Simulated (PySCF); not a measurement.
AlF, SMILES [F][Al] (connectivity only; charge and spin as stated), neutral, multiplicity 1.

Geometry: PBE0-D3(BJ)/def2-TZVPD.

All values below come from IEF-PCM-M06-2X/def2-TZVPD (PySCF).

The values are the electrostatic part of the solvation free energy, E(continuum) − E(gas) at the gas-phase geometry, in a cavity of scaled van der Waals radii (PySCF's table); cavitation and dispersion terms are not included. A continuum can't describe solvent molecules that bind to the metal. In vacuum the orbital gap is 7.50 eV. The dipole moment in vacuum is 1.63 D.

```csv
solvent,ε,ΔG(elec) (kcal/mol),dipole (D),gap (eV)
water,78.36,-4.6,1.94,7.56
2-propanol,19.26,-4.3,1.92,7.56
acetonitrile,35.69,-4.5,1.93,7.56
```
